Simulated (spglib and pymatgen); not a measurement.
Space group I4/mcm (No. 140); a = b = 10.802 Å, c = 5.462 Å, α = β = γ = 90.00°

| atom | site | symmetry | x | y | z |
|---|---|---|---|---|---|
| Cd | 16k | m.. | 0.2250 | 0.0795 | 0.0000 |
| Cd | 4b | -42m | 0.0000 | 0.5000 | 0.2500 |
| Au | 8h | m.2m | 0.1650 | 0.3350 | 0.0000 |
| Au | 4a | 422 | 0.0000 | 0.0000 | 0.2500 |

### Question
Decompose the zone-centre vibrations into irreducible representations and say which are IR or Raman active.

### Answer
Point group 4/mmm, 16 atoms in the primitive cell, 48 modes. Γ = 3A1g + 4A2g + 3B1g + 4B2g + 5Eg + A1u + 4A2u + 2B1u + B2u + 8Eu. Acoustic: A2u + Eu. IR active: 3A2u + 7Eu. Raman active: 3A1g + 3B1g + 4B2g + 5Eg. Silent: 4A2g + A1u + 2B1u + B2u. (Labels as in phonopy's character tables, standard setting.)

The structure is the DFT-relaxed one (GGA, GGA+U or r2SCAN) of Materials Project entry mp-30371. By spglib and pymatgen, symprec 0.01 Å.
